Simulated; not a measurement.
C3H12AlN, charge +1, doublet, at a GFN2-xTB geometry (such geometries of metal compounds can be far from the true shape) (a state made from the parent by changing its charge; the spin is typed, not shown lowest); CCSD(T)/STO-3G run with an electronic-structure code.

Here is a job for the program.
Input for the program:
```yaml
crystal:
  periodic: [false, false, false]
  atoms:
    - {symbol: Al, position_ang: [-0.14213004, 0.06963105, 0.11765454]}
    - {symbol: C, position_ang: [0.05909493, 2.06236910, -0.13582213]}
    - {symbol: H, position_ang: [1.05519582, 2.39697005, 0.15790623]}
    - {symbol: H, position_ang: [-0.67445845, 2.56024084, 0.49904533]}
    - {symbol: H, position_ang: [-0.13073275, 2.34588840, -1.17215999]}
    - {symbol: C, position_ang: [0.42397620, -0.65675714, 1.91421536]}
    - {symbol: H, position_ang: [1.39453010, -0.25558800, 2.21002331]}
    - {symbol: H, position_ang: [0.46790989, -1.74686866, 1.90088091]}
    - {symbol: H, position_ang: [-0.31715865, -0.34924759, 2.65258555]}
    - {symbol: C, position_ang: [-1.79019399, -0.76523827, -0.69636347]}
    - {symbol: H, position_ang: [-2.65754023, -0.42323138, -0.13087668]}
    - {symbol: H, position_ang: [-1.74638348, -1.85387621, -0.63838094]}
    - {symbol: H, position_ang: [-1.91238335, -0.45939004, -1.73654505]}
    - {symbol: N, position_ang: [1.33736378, -0.65518906, -1.10706305]}
    - {symbol: H, position_ang: [1.36385924, -1.67674693, -1.11998829]}
    - {symbol: H, position_ang: [2.26687252, -0.34401444, -0.81786863]}
    - {symbol: H, position_ang: [1.21917056, -0.35525852, -2.07686797]}
basis:
  gaussian:
    orbitals: STO-3G
total_charge: 1
magnetization: {spin_polarized: true, initial_magnetization: 1}
correlation: {method: ccsd_t}
```

Task: Write the output that the program gives for this input, abridged.

Result: 
```
Functional definition: HF
531 factors; integrals over basis functions are off by at most 6.5e-5 eV
mean field evaluation 1: about -11204.2982 eV, gradient 1.3e1 eV
mean field evaluation 2: about -11204.4313 eV, gradient 1.3e1 eV
mean field evaluation 4: about -11205.9550 eV, gradient 1.8e0 eV
mean field evaluation 8: about -11206.0018 eV, gradient 1.3e0 eV
mean field evaluation 16: about -11206.0385 eV, gradient 1.6e-2 eV
mean field evaluation 32: about -11204.2979 eV, gradient 1.3e1 eV
mean field evaluation 64: about -11206.0368 eV, gradient 1.4e-4 eV
mean field evaluation 96: about -11206.0377 eV, gradient 2.9e-1 eV
mean field evaluation 128: about -11202.5776 eV, gradient 3.8e-2 eV
mean field evaluation 160: about -11202.4456 eV, gradient 1.7e0 eV
mean field -11206.03677098 eV, -411.8142556091 hartree, gradient 2.0e-6 eV, S^2 0.769259; 7 other end points of the search recorded, 0 dependent functions left out
determinant -11206.03677098 eV, -411.8142556091 hartree, with singles and doubles -11214.78599800 eV, -412.1357837715 hartree
determinant -11206.00677470 eV, -411.8131532661 hartree, with singles and doubles -11214.79074785 eV, -412.1359583253 hartree
determinant -11202.57757158 eV, -411.6871323757 hartree, with singles and doubles -11211.97849266 eV, -412.0326098531 hartree
determinant -11206.03677098 eV, -411.8142556091 hartree, with singles and doubles -11214.78611083 eV, -412.1357879181 hartree
determinant -11206.00677470 eV, -411.8131532661 hartree, with singles and doubles -11214.79010474 eV, -412.1359346915 hartree
9 core orbitals not correlated
reference -11206.03677098 eV, -411.8142556091 hartree; 16, 15 occupied and 16, 17 virtual orbitals, 531 factors
second order -6.53160081 eV of doubles, -0.00000000 eV of singles
cycle   1  -8.74933140 eV  change    8.4e-6 eV  update   3.1e-6
perturbative correction -0.07724369 eV, -0.0028386533 hartree
Total energy: -11214.86334608 eV, -412.1386262609 hartree
```
